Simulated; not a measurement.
Worked example: self-consistent single point of CsHS (P1, 12 atoms in the cell) in the unnamed code.

Computed with PBE0, default PAW files made with PBE (plane waves; the unnamed code).

```
CsHS
1.0
   -4.15496     4.15496     4.58145
    4.15496    -4.15496     4.58145
    4.15496     4.15496    -4.58145
Cs H S
4 4 4
Cartesian
  4.22698  -0.10041   2.24105
  0.01592   4.15346   2.26165
 -0.03308   0.02506   2.51202
  0.03295  -0.02610   6.66209
  1.99515   0.80326   0.03011
  2.14072   3.44153   4.68345
  3.41307  -2.12850   4.55970
  0.71392   6.32581   0.01356
  6.24415   1.96733  -0.02697
 -2.07278   2.12308   4.65010
  2.14089   2.15185   4.53236
  1.95692   2.03842  -0.04899
```

Reference input (self-consistent single point, DFT, PBE0, plane waves, default PAW files made with PBE): basis.ecutwfc = 420 eV; kpoints.mp_grid.grid = 2 2 2; hamiltonian.xc = pbe0; hamiltonian.pseudopotentials = {kind: paw} (the program's default PAW files); scf.occupations.method = fermi_dirac; scf.occupations.width = 0.02 eV. This run's input differs from it in these lines:

Input for the unnamed code:
```diff
@@ -19,3 +19,3 @@
 basis:
-  ecutwfc: 420.0
+  ecutwfc: 380.0
 kpoints:
```

The program printed (abridged):

```
   [... inner SCF lines left out ...]
SCF 1 stopped early in 3 iterations: F = -26363.792795 eV  dr2 = 1.66e-4
Functional: x = 0.75 pbe(κ = 0.804, μ = 0.2195149727645171) + 0.25 exact, c = pbe(β = 0.06672455060314922)
Exchange kernel: α = 0.2500, full range, Wigner–Seitz truncation, v(0) = 6438.9810 eV·Å³, q-mesh 2×2×2, nearest image of the exchange supercell L = 14.90 Å, …
SCF 2 stopped early in 6 iterations: F = -26383.241044 eV  dr2 = 1.57e-6
hybrid outer 1: dexx = +1.665e-2 eV, tail = 2.74e-5 eV
Exchange kernel: α = 0.2500, full range, Wigner–Seitz truncation, v(0) = 6438.9810 eV·Å³, q-mesh 2×2×2, nearest image of the exchange supercell L = 14.90 Å, …
SCF 3 converged in 5 iterations: F = -26383.241324 eV  dr2 = 1.64e-9
hybrid outer 2: dexx = +9.174e-7 eV, tail = 1.54e-8 eV, Δε = 8.60e-4 eV (about 2.06e-5 eV left of the loop's levels), ΔF = 4.47e-3 eV/Å (tail 4.70e-4)
hybrid SCF converged: 2 outer / 11 inner (+3 warm-up), last move |dexx| = 9.17e-7 eV, tail = 1.54e-8 eV
Stability not checked (fock_operator)
Free energy (F): -26383.241324 eV
Frozen-core exchange: fock
Internal energy: -26383.241324 eV  (E = F + TS)
E sigma→0 (E₀):  -26383.241324 eV
Fermi energy:    5.137267 eV
--- Forces (eV/Å), atoms counted from 1 ---
  atom   1  Cs    -0.13037515     0.11538058     0.06006319
  atom   2  Cs    -0.00508628     0.01272818     0.00906623
  atom   3  Cs     0.08473760    -0.01485565    -0.03933962
  atom   4  Cs    -0.03407565    -0.05382499     0.05495486
   [... lines left out ...]
  atom  12  S     -0.04758734     3.72358551    -0.18111693
--- Stress (GPa, compression-positive) ---
        0.522642      -0.065088      -0.011228
       -0.065088       3.755779      -0.043801
       -0.011228      -0.043801       0.376140
  P = ⅓ Tr σ = 1.5515 GPa (15.515 kbar)
  The stress holds the Pulay correction. Without it, at fixed plane waves, as pw.x and ABINIT print it: P = 1.4893 GPa
```

The run converged, with 14 iterations in all over 3 SCF loops. Against the reference run the free energy goes up by 1.0 meV/atom, the pressure stays at 1.55 GPa, the largest force moves little (3.722 to 3.728 eV/Å) and the gap on the mesh stays at 5.355 eV.

The starting cell comes from a database of computed structures (which also holds hypothetical and non-ambient phases and stackings), without a prior relaxation at this level. Its atoms were displaced at random from the sites of space group no. 87. Forces in this geometry exceed 1 eV/Å. The unnamed code's pressure includes its estimate of the finite-basis (Pulay) stress. The cutoff lies below the one recommended for these files.

Cost on one core of a shared machine: roughly 3 min.
